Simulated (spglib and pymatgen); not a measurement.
# CeGe3Ir: a form to analyse

```
CELL_PARAMETERS angstrom
     -2.20910     2.20910     5.03410
      2.20910    -2.20910     5.03410
      2.20910     2.20910    -5.03410
ATOMIC_POSITIONS crystal
  Ce 0.42208 0.42208 0.00000
  Ge 0.15627 0.65627 0.50000
  Ge 0.65627 0.15627 0.50000
  Ge 0.99892 0.99892 0.00000
  Ir 0.76080 0.76080 0.00000
```

Problem. Compute the reciprocal basis b1, b2, b3 (a_i·b_j = 2π δ_ij).

Solution. rows in 1/Å:
```
0.0000  1.4221  0.6241
1.4221  0.0000  0.6241
1.4221  1.4221  0.0000
```

Zone volume 2.524 Å⁻³.

Problem. Reduce the Γ-centred 8×8×8 Monkhorst–Pack mesh by symmetry and time reversal: how many points are left?

Solution. 59 of 512.

Structure: Materials Project mp-13122, relaxed with DFT. Worked out with spglib and pymatgen to 0.01 Å.
